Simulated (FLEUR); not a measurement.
# Collinear magnetic orders of Co2Pd with FLEUR

A self-consistent run ends on one state, which hangs on the start. Several orders of Co2Pd are started in FLEUR and their energies compared.

Main program and level: FLEUR MaX-R8.1; Wu-Cohen GGA; all-electron FLAPW, Dirac cores, scalar-relativistic bands.

**1. The starting structure**

Symmetry: P-3m1, No. 164, trigonal system. The conventional cell has a = 2.638 Å, b = 2.638 Å, c = 6.319 Å, α = 90.00°, β = 90.00°, γ = 120.00°. Co has 9 Co at 2.43 to 2.64 Å and 3 Pd at 2.68 Å nearest. Nearest to Pd lie 6 Pd at 2.64 Å and 6 Co at 2.68 Å. Farther neighbours are not listed.

As a file:

```xyz
3
Lattice="2.6379 0.0000 0.0000 -1.3190 2.2845 0.0000 0.0000 0.0000 6.3193" Properties=species:S:1:pos:R:3 pbc="T T T"
Co    0.0000    1.5230    4.1090
Co    1.3190    0.7615    2.2104
Pd    0.0000    0.0000    0.0000
```

The cell comes from a database of computed structures and need not be the stable phase.

**2. Start 1: ferro ++**

The parallel start is the test of whether parallel moments hold.

inpgen writes inp.xml from crystal.txt; cutoffs, mixing, functional, smearing and local orbitals are then set in the file. The k list default-1 (kpts.xml, not shown) is a Γ-centred 12×12×4 mesh; where the ranks do not divide the number of points, some are split in two of half the weight.

inp.xml

```
<?xml version="1.0" encoding="UTF-8" standalone="no"?>
<fleurInput fleurInputVersion="0.39">
   <comment>
      Co2Pd
   </comment>
   <calculationSetup>
      <cutoffs Kmax="3.66" Gmax="11.0" GmaxXC="11.0" numbands="0"/>
      <scfLoop itmax="90" minDistance="0.00002" maxIterBroyd="15" imix="Anderson" alpha="0.05" precondParam="0.0" spinf="2.0" sdNocoIR="T"/>
      <coreElectrons ctail="T" frcor="F" kcrel="0" coretail_lmax="0"/>
      <xcFunctional name="wc" relativisticCorrections="F"/>
      <magnetism jspins="2"/>
      <soc l_soc="F" theta="0.0" phi="0.0" spav="F"/>
      <expertModes spex="0" secvar="F"/>
      <geometryOptimization l_f="F" forcealpha="1.0" forcemix="BFGS" epsdisp="0.00001" epsforce="0.00001"/>
      <ldaU l_linMix="F" mixParam="0.05" spinf="1.0"/>
   </calculationSetup>
   <cell>
      <bzIntegration valenceElectrons="50.0" mode="hist" fermiSmearingEnergy="0.00183747">
         <kPointListSelection listName="default-1"/>
         <xi:include xmlns:xi="http://www.w3.org/2001/XInclude" href="kpts.xml"> </xi:include>
      </bzIntegration>
      <xi:include xmlns:xi="http://www.w3.org/2001/XInclude" href="sym.xml"> </xi:include>
      <bulkLattice scale="1.0">
         <bravaisMatrix>
            <row-1>    4.9849662286148000     0.0000000000377945     0.0000000000000000</row-1>
            <row-2>   -2.4924831143262973     4.3171073909824997     0.0000000000000000</row-2>
            <row-3>    0.0000000000000000     0.0000000000000000    11.9418294471342623</row-3>
         </bravaisMatrix>
      </bulkLattice>
   </cell>
   <atomSpecies>
      <species name="Cobalt (Co2.000" element="Co" atomicNumber="27">
         <mtSphere radius="2.24" gridPoints="741" logIncrement="0.016"/>
         <atomicCutoffs lmax="8" lnonsphr="6"/>
         <electronConfig flipSpins="F">
            <coreConfig>(1s1/2) (2s1/2) (2p1/2) (2p3/2)</coreConfig>
            <valenceConfig>(3s1/2) (3p1/2) (3p3/2) (4s1/2) (3d3/2) (3d5/2)</valenceConfig>
            <stateOccupation state="(3d3/2)" spinUp="1.5" spinDown="1.3"/>
            <stateOccupation state="(3d5/2)" spinUp="3.0" spinDown="1.2"/>
         </electronConfig>
         <energyParameters s="4" p="4" d="3" f="4"/>
         <lo type="SCLO" l="0" n="3" eDeriv="0"/>
         <lo type="SCLO" l="1" n="3" eDeriv="0"/>
      </species>
      <species name="Palladium (Pd)" element="Pd" atomicNumber="46">
         <mtSphere radius="2.43" gridPoints="803" logIncrement="0.016"/>
         <atomicCutoffs lmax="10" lnonsphr="8"/>
         <electronConfig flipSpins="F">
            <coreConfig>(1s1/2) (2s1/2) (2p1/2) (2p3/2) (3s1/2) (3p1/2) (3p3/2) (4s1/2) (3d3/2) (3d5/2)</coreConfig>
            <valenceConfig>(4p1/2) (4p3/2) (5s1/2) (4d3/2) (4d5/2)</valenceConfig>
            <stateOccupation state="(5s1/2)" spinUp="0.500000" spinDown="0.500000"/>
            <stateOccupation state="(4d3/2)" spinUp="1.800000" spinDown="1.800000"/>
            <stateOccupation state="(4d5/2)" spinUp="2.700000" spinDown="2.700000"/>
         </electronConfig>
         <energyParameters s="5" p="5" d="4" f="4"/>
         <lo type="SCLO" l="1" n="4" eDeriv="0"/>
      </species>
   </atomSpecies>
   <atomGroups>
      <atomGroup species="Cobalt (Co2.000">
         <relPos label="                   1">1.000/3.000 -1.000/3.000 -.3497780000</relPos>
         <relPos label="                   2">-1.000/3.000 1.000/3.000 .3497780000</relPos>
         <force calculate="T" relaxXYZ="TTT"/>
      </atomGroup>
      <atomGroup species="Palladium (Pd)">
         <relPos label="                   3">.0000000000 .0000000000 .0000000000</relPos>
         <force calculate="T" relaxXYZ="TTT"/>
      </atomGroup>
   </atomGroups>
   <output dos="F" band="F" slice="F">
      <bandDOS minEnergy="-.5*Htr" maxEnergy="0.5*Htr" sigma="0.015" storeEVData="T"/>
      <plotting iplot="0" polar="F">
         <plot TwoD="T" vec1="  1.0  0.0  0.0" vec2="  0.0  1.0  0.0" vec3="  0.0  0.0  1.0" zero="  0.0  0.0  0.0" file="plot"/>
      </plotting>
      <moessbauerParams electricFieldGradient="F" isomerShift="F" coreHyperfine="F" valenceHyperfine="F"/>
   </output>
</fleurInput>
```

crystal.txt

```
Co2Pd
&input film=F cartesian=F /
2.63793052534  0.00000000002  0.00000000000
-1.31896526268  2.28451484836  0.00000000000
0.00000000000  0.00000000000  6.31934400000
1.8897261246
1.0 1.0 1.0

3
27 0.33333333333  0.66666666667  0.65022200000 : 2.000
27 0.66666666667  0.33333333333  0.34977800000 : 2.000
46 0.00000000000  0.00000000000  0.00000000000

&kpt div1=12 div2=12 div3=4 gamma=T /
```

Launch:

```bash
$ OMP_NUM_THREADS=1 inpgen -f crystal.txt > inpgen.log  # inp.xml is then edited as shown
$ OMP_NUM_THREADS=1 mpirun -n 4 fleur_MPI > fleur.log
```

Log:

```text
Welcome to FLEUR        (www.flapw.de)
      MaX-Release 8.1          (www.max-centre.eu)

 ========== k-point set info ==========
 Selected k-point list: default-1
 k-point list type: mesh
 0 x 0 x 0
 Number of k points: 72

 ------------Calculation Setup---------------------------
 Number of MPI-tasks      :            4
 Number of PE/node        :            4
 Number of OMP-threads    :            1
 k-points in parallel     :            4
 pe's per k-point         :            1
 No of k-point loops      :           18
 Eigenvalue solver        :       lapack
 Number of basis functions:          240
 Approximate size of matrices (H+S) per k-point:         0.001 GB
 --------------------------------------------------------
 Iteration:     1   Distance:      64.59781794 me/bohr^3
 Iteration:     2   Distance:      20.91356299 me/bohr^3
 Iteration:     3   Distance:      13.50763489 me/bohr^3
 Iteration:     4   Distance:       8.25668008 me/bohr^3
 Iteration:     5   Distance:       4.34465424 me/bohr^3
 Iteration:     6   Distance:       4.38305885 me/bohr^3
 Iteration:     7   Distance:       4.33293760 me/bohr^3
 Iteration:     8   Distance:       1.09056316 me/bohr^3
 Iteration:     9   Distance:       1.06355913 me/bohr^3
 Iteration:    10   Distance:       1.16541485 me/bohr^3
 Iteration:    11   Distance:       1.27954151 me/bohr^3
 Iteration:    12   Distance:       0.54384543 me/bohr^3
 Iteration:    13   Distance:       0.17061379 me/bohr^3
 Iteration:    14   Distance:       0.19273395 me/bohr^3
 Iteration:    15   Distance:       0.08034721 me/bohr^3
 Iteration:    16   Distance:       0.01857171 me/bohr^3
 Iteration:    17   Distance:       0.01595043 me/bohr^3
 Iteration:    18   Distance:       0.01188597 me/bohr^3
 Iteration:    19   Distance:       0.00587488 me/bohr^3
 Iteration:    20   Distance:       0.00341237 me/bohr^3
 Iteration:    21   Distance:       0.00185116 me/bohr^3
 Iteration:    22   Distance:       0.00201769 me/bohr^3
 Iteration:    23   Distance:       0.00051036 me/bohr^3
 Iteration:    24   Distance:       0.00013556 me/bohr^3
 Iteration:    25   Distance:       0.00014923 me/bohr^3
 Iteration:    26   Distance:       0.00003210 me/bohr^3
 Iteration:    27   Distance:       0.00003258 me/bohr^3
 Iteration:    28   Distance:       0.00001278 me/bohr^3

 ********************************************************************
 Run finished successfully
 Stop message:
   all done
 ********************************************************************

--- out.xml (last complete iteration) ---
<iteration numberForCurrentRun="   28" overallNumber="   28">
         [... left out ...]
         <bandgap value="0.0070860706" units="eV"/>
         <sumValenceSingleParticleEnergies value="-35.9715946193" units="Htr"/>
         <FermiEnergy value="0.3485986565" units="Htr"/>
         <valenceDensity>
            <mtCharges spin="1">
               <mtCharge atomType="1" total="8.8064047" s="1.1824921" p="3.1464377" d="4.4642449" f="0.0101651"/>
               <mtCharge atomType="2" total="7.5125816" s="0.1915685" p="3.1485030" d="4.1440040" f="0.0216035"/>
            </mtCharges>
            <mtCharges spin="2">
               <mtCharge atomType="1" total="6.9720909" s="1.1866370" p="3.1680869" d="2.6046884" f="0.0099137"/>
               <mtCharge atomType="2" total="7.2840173" s="0.1991581" p="3.1653088" d="3.8913529" f="0.0217475"/>
            </mtCharges>
            <spinDependentCharge spin="1" total="26.8835661" interstitial="1.7581751" mtSpheres="25.1253910"/>
            <spinDependentCharge spin="2" total="23.1164339" interstitial="1.8882348" mtSpheres="21.2281991"/>
            <totalCharge value="50.0000000000"/>
         </valenceDensity>
         [... left out ...]
         <allElectronCharges>
            <spinDependentCharge spin="1" total="51.8835661" interstitial="1.7589363" mtSpheres="50.1246298"/>
            <spinDependentCharge spin="2" total="48.1164339" interstitial="1.8890029" mtSpheres="46.2274310"/>
            <totalCharge value="99.9999999851"/>
         </allElectronCharges>
         <magneticMomentsInMTSpheres units="muBohr">
            <globalMagMoment atomType="1" vec="0.00000   0.00000   1.83431"/>
            <localMagMoment atomType="1" vec="0.00000   0.00000   1.83431"/>
            <globalMagMoment atomType="2" vec="0.00000   0.00000   0.22857"/>
            <localMagMoment atomType="2" vec="0.00000   0.00000   0.22857"/>
         </magneticMomentsInMTSpheres>
         <moessbauerParams unitsHFF="kG" unitsIS="e/bohr^3" unitsEFG="Htr/bohr^2">
         </moessbauerParams>
         <totalEnergy value="    -7832.5273066842" units="Htr">
            <sumOfEigenvalues value="    -4617.9637156208">
               <coreElectrons value="-4581.9921210015"/>
               <valenceElectrons value="-35.9715946193"/>
            </sumOfEigenvalues>
            <densityCoulombPotentialIntegral value="-12372.7638282592"/>
            <densityEffectivePotentialIntegral value="-12715.4120882350"/>
            <chargeDenXCDenIntegral value="-262.0695953635"/>
            <FockExchangeEnergyValence value="0.0000000000"/>
            <FockExchangeEnergyCore value="0.0000000000"/>
            <atomTypeDependentContributions atomType="1">
               <electronNucleiInteractionDifferentMTs value="3332.6914034700"/>
               <MadelungTerm value="-23.7482244792"/>
            </atomTypeDependentContributions>
            <atomTypeDependentContributions atomType="2">
               <electronNucleiInteractionDifferentMTs value="6105.7203510705"/>
               <MadelungTerm value="-19.3641907857"/>
            </atomTypeDependentContributions>
            <tkbTimesEntropy value="0.0007860385"/>
            <freeEnergy value="-7832.5280927228"/>
            <extrapolationTo0K value="-7832.5276997035"/>
         </totalEnergy>
         <densityConvergence units="me/bohr^3">
            <chargeDensity spin="1" distance="0.0000054042"/>
            <chargeDensity spin="2" distance="0.0000114676"/>
            <overallChargeDensity distance="0.0000125770"/>
            <spinDensity distance="0.0000127766"/>
         </densityConvergence>
      </iteration>
```

Run time: 33 s. Hardware: 4 MPI ranks of Arm Neoverse V2, shared host; peak memory 0.26 GiB.

Spin moment in the muffin-tin sphere by atom:

```csv
atom,spin moment in the muffin-tin sphere (μB)
Co1,1.83
Co2,1.83
Pd3,0.23
```

This step gave:

```yaml
free_energy: -213133.9472 eV
program_s_band_gap_on_this_mesh_in_a_metal_only_a_level_spacing: 0.007086 eV
magnetization: 3.767 μB
final_state: ferromagnetic
```

After 28 cycles the largest moment stands at 1.83 μB.

**3. Start 2: antiferro +-**

An opposed order shows whether neighbours prefer unlike signs.

inp.xml, as its differences from that of step 2:

```diff
@@ -44,2 +44,15 @@
       </species>
+      <species name="Cobalt (Co-2.000" element="Co" atomicNumber="27">
+         <mtSphere radius="2.24" gridPoints="741" logIncrement="0.016"/>
+         <atomicCutoffs lmax="8" lnonsphr="6"/>
+         <electronConfig flipSpins="F">
+            <coreConfig>(1s1/2) (2s1/2) (2p1/2) (2p3/2)</coreConfig>
+            <valenceConfig>(3s1/2) (3p1/2) (3p3/2) (4s1/2) (3d3/2) (3d5/2)</valenceConfig>
+            <stateOccupation state="(3d3/2)" spinUp="1.3" spinDown="1.5"/>
+            <stateOccupation state="(3d5/2)" spinUp="1.2" spinDown="3.0"/>
+         </electronConfig>
+         <energyParameters s="4" p="4" d="3" f="4"/>
+         <lo type="SCLO" l="0" n="3" eDeriv="0"/>
+         <lo type="SCLO" l="1" n="3" eDeriv="0"/>
+      </species>
       <species name="Palladium (Pd)" element="Pd" atomicNumber="46">
@@ -61,2 +74,5 @@
          <relPos label="                   1">1.000/3.000 -1.000/3.000 -.3497780000</relPos>
+         <force calculate="T" relaxXYZ="TTT"/>
+      </atomGroup>
+      <atomGroup species="Cobalt (Co-2.000">
          <relPos label="                   2">-1.000/3.000 1.000/3.000 .3497780000</relPos>
```

crystal.txt, as its differences from that of step 2:

```diff
@@ -10,3 +10,3 @@
 27 0.33333333333  0.66666666667  0.65022200000 : 2.000
-27 0.66666666667  0.33333333333  0.34977800000 : 2.000
+27 0.66666666667  0.33333333333  0.34977800000 : -2.000
 46 0.00000000000  0.00000000000  0.00000000000
```

Log:

```text
[banner, memory and clock lines left out]
Welcome to FLEUR        (www.flapw.de)
      MaX-Release 8.1          (www.max-centre.eu)

 ========== k-point set info ==========
 Selected k-point list: default-1
 k-point list type: mesh
 0 x 0 x 0
 Number of k points: 72

 ------------Calculation Setup---------------------------
 Number of PE/node        :            4
 Number of OMP-threads    :            1
 k-points in parallel     :            4
 pe's per k-point         :            1
 No of k-point loops      :           18
 Eigenvalue solver        :       lapack
 Number of basis functions:          240
 Approximate size of matrices (H+S) per k-point:         0.002 GB
 Iteration:     1   Distance:      66.12025140 me/bohr^3
 Iteration:     2   Distance:      24.60651113 me/bohr^3
 Iteration:     3   Distance:      15.35744720 me/bohr^3
 Iteration:     4   Distance:      19.65974157 me/bohr^3
 Iteration:     5   Distance:      11.48737625 me/bohr^3
 Iteration:     6   Distance:       5.21119198 me/bohr^3
 Iteration:     7   Distance:       6.89996767 me/bohr^3
 Iteration:     8   Distance:       6.15819050 me/bohr^3
 Iteration:     9   Distance:       5.14817827 me/bohr^3
 Iteration:    10   Distance:       2.37385102 me/bohr^3
[... 16 iterations left out ...]
 Iteration:    27   Distance:       0.00213717 me/bohr^3
 Iteration:    28   Distance:       0.00046748 me/bohr^3
 Iteration:    29   Distance:       0.00028677 me/bohr^3
 Iteration:    30   Distance:       0.00027554 me/bohr^3
 Iteration:    31   Distance:       0.00026506 me/bohr^3
 Iteration:    32   Distance:       0.00017069 me/bohr^3
 Iteration:    33   Distance:       0.00012838 me/bohr^3
 Iteration:    34   Distance:       0.00005807 me/bohr^3
 Iteration:    35   Distance:       0.00002372 me/bohr^3
 Iteration:    36   Distance:       0.00001425 me/bohr^3

 ********************************************************************
 Run finished successfully
 Stop message:
   all done
 ********************************************************************

--- out.xml (last complete iteration) ---
<iteration numberForCurrentRun="   36" overallNumber="   36">
         [... left out ...]
         <bandgap value="0.0001632526" units="eV"/>
         <sumValenceSingleParticleEnergies value="-35.9732765733" units="Htr"/>
         <FermiEnergy value="0.3473946290" units="Htr"/>
         <valenceDensity>
            <mtCharges spin="1">
               <mtCharge atomType="1" total="8.6295587" s="1.1883912" p="3.1598337" d="4.2684288" f="0.0100960"/>
               <mtCharge atomType="2" total="7.1530865" s="1.1806998" p="3.1546682" d="2.8044784" f="0.0102351"/>
               <mtCharge atomType="3" total="7.3940611" s="0.1956794" p="3.1585637" d="4.0113865" f="0.0217350"/>
            </mtCharges>
            <mtCharges spin="2">
               <mtCharge atomType="1" total="7.1530865" s="1.1806998" p="3.1546682" d="2.8044784" f="0.0102351"/>
               <mtCharge atomType="2" total="8.6295587" s="1.1883912" p="3.1598337" d="4.2684288" f="0.0100960"/>
               <mtCharge atomType="3" total="7.3940611" s="0.1956794" p="3.1585637" d="4.0113865" f="0.0217350"/>
            </mtCharges>
            <spinDependentCharge spin="1" total="25.0000000" interstitial="1.8232937" mtSpheres="23.1767063"/>
            <spinDependentCharge spin="2" total="25.0000000" interstitial="1.8232937" mtSpheres="23.1767063"/>
            <totalCharge value="50.0000000000"/>
         </valenceDensity>
         [... left out ...]
         <magneticMomentsInMTSpheres units="muBohr">
            <globalMagMoment atomType="1" vec="0.00000   0.00000   1.47647"/>
            <localMagMoment atomType="1" vec="0.00000   0.00000   1.47647"/>
            <globalMagMoment atomType="2" vec="0.00000   0.00000  -1.47647"/>
            <localMagMoment atomType="2" vec="0.00000   0.00000  -1.47647"/>
            <globalMagMoment atomType="3" vec="0.00000   0.00000   0.00000"/>
            <localMagMoment atomType="3" vec="0.00000   0.00000   0.00000"/>
         </magneticMomentsInMTSpheres>
         [... left out ...]
         <totalEnergy value="    -7832.5081245015" units="Htr">
            <sumOfEigenvalues value="    -4618.0911137294">
               <coreElectrons value="-4582.1178371561"/>
               <valenceElectrons value="-35.9732765733"/>
            </sumOfEigenvalues>
            <densityCoulombPotentialIntegral value="-12372.8846072305"/>
            <densityEffectivePotentialIntegral value="-12715.4870470795"/>
            <chargeDenXCDenIntegral value="-262.0355907684"/>
            <FockExchangeEnergyValence value="0.0000000000"/>
            <FockExchangeEnergyCore value="0.0000000000"/>
         [... left out ...]
            <tkbTimesEntropy value="0.0018511256"/>
            <freeEnergy value="-7832.5099756271"/>
            <extrapolationTo0K value="-7832.5090500643"/>
         </totalEnergy>
         <densityConvergence units="me/bohr^3">
            <chargeDensity spin="1" distance="0.0000080731"/>
            <chargeDensity spin="2" distance="0.0000080291"/>
            <overallChargeDensity distance="0.0000074924"/>
            <spinDensity distance="0.0000142530"/>
         </densityConvergence>
      </iteration>
```

The job ended after 60 s (4 MPI ranks; peak memory 0.35 GiB).

Spin moment in the muffin-tin sphere by atom:

| atom | spin moment in the muffin-tin sphere (μB) |
| --- | --- |
| Co1 | 1.48 |
| Co2 | -1.48 |
| Pd3 | 0.00 |

This step gave:

```yaml
free_energy: -213133.4542 eV
program_s_band_gap_on_this_mesh_in_a_metal_only_a_level_spacing: 1.63e-4 eV
magnetization: 0 μB
final_state: antiferromagnetic
```

It lies 246 meV a seeded atom over the first start, and its largest moment is 1.48 μB against 1.83 μB.

[end of part 1 of 3]

[Logs and program files are shortened in this print: banners, set-up blocks, solver, clock and traceback lines can be left out without a mark of their own.]

[Logs are printed without paths, hosts, clocks, repeated set-up lines and the standing remarks that a program may print on its own settings, such as how far it seeks lower states.]

[Hosts, paths, dates, database ids (printed as entryN), source tags and the programs' standing remarks are cut or masked in the printed files.]

[Where a cell is said to come from a database of computed structures, the database is the Materials Project.]
